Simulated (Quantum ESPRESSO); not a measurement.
**CsLiBr$_{2}$ (P4/nmm) under strain**

```
CELL_PARAMETERS angstrom
      5.18124     0.00000     0.00000
      0.00000     5.18124     0.00000
      0.00000     0.00000     9.93006
ATOMIC_POSITIONS crystal
  Cs 0.00000 0.50000 0.30024
  Cs 0.50000 0.00000 0.69976
  Li 0.50000 0.00000 0.08503
  Li 0.00000 0.50000 0.91497
  Br 0.00000 0.50000 0.66435
  Br 0.50000 0.00000 0.33565
  Br 0.00000 0.00000 0.00000
  Br 0.50000 0.50000 0.00000
```
The cell was made here from a computed Materials Project entry: atoms relaxed in the unchanged cell (PBE without dispersion, pw.x of a modified build of Quantum ESPRESSO, symmetry kept). The parent is CsLiBr2 in P4/nmm; whether this form has been observed was not checked. Stability against distortions was not tested. The layers lie 3.3 Å apart; this gap hangs on dispersion, and neither it nor the stacking was checked against the measured crystal.

The last row's change in full: strained by +2 % along the unique axis and by -1 % across it, atoms relaxed (PBE, pw.x of Quantum ESPRESSO); the other rows go along the same path.

Method: field gradients by a PBE PAW density (pw.x of Quantum ESPRESSO, JTH datasets) with the all-electron reconstruction of Petrilli and co-workers, 20 Ha, k-mesh 5×5×3 through Γ. Values are those of the named site's first atom. Cores are frozen. Against all-electron runs on small test molecules, this scheme's |Vzz| missed by +6 % on Li, −5 % on Br. Cs had no test against all-electron runs. Spin–orbit coupling is left out, a limit on Cs. Static lattice: thermal averaging is not included.

```csv
axial strain (%),Vzz Cs (a.u.),Vzz Br1 (a.u.),Vzz Br2 (a.u.)
-2,0.168,0.392,-0.374
0,0.253,0.441,-0.254
+2,0.351,0.479,-0.144
```
